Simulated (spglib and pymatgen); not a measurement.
Film: Y3In5, Cmcm (No. 63), a = 9.8718 Å, b = 8.0662 Å, c = 10.3706 Å, α = β = γ = 90.00°.

Substrate: GaN, P6₃mc (No. 186), a = b = 3.1889 Å, c = 5.1924 Å, α = β = 90.00°, γ = 120.00°; face (001).

### Question
Find a small coincidence cell for low-index faces of Y3In5 on GaN (001), and its misfit.

### Answer
One answer among several that fit: lattice matching after Zur and McGill, cells up to 250 Å², about 3 % in length and 1 % in angle, strain as put on the film; geometry alone, chemistry at the interface ignored.

| film face | film meshes | substrate meshes | area (Å²) | side 1 (Å) | side 2 (Å) | angle (°) | strain 1 (%) | strain 2 (%) |
|---|---|---|---|---|---|---|---|---|
| (100) | none | – | – | – | – | – | – | – |
| (010) | none | – | – | – | – | – | – | – |
| (001) | 4 | 18 | 158.5 | 6.38 | 24.91 | 86.3 | +0.1 | -0.4 |
| (110) | none | – | – | – | – | – | – | – |

GaN: The structure is the DFT-relaxed one (GGA, GGA+U or r2SCAN) of Materials Project entry mp-804.

The structure is the DFT-relaxed one (GGA, GGA+U or r2SCAN) of Materials Project entry mp-1105835. Worked out with spglib and pymatgen to 0.01 Å.
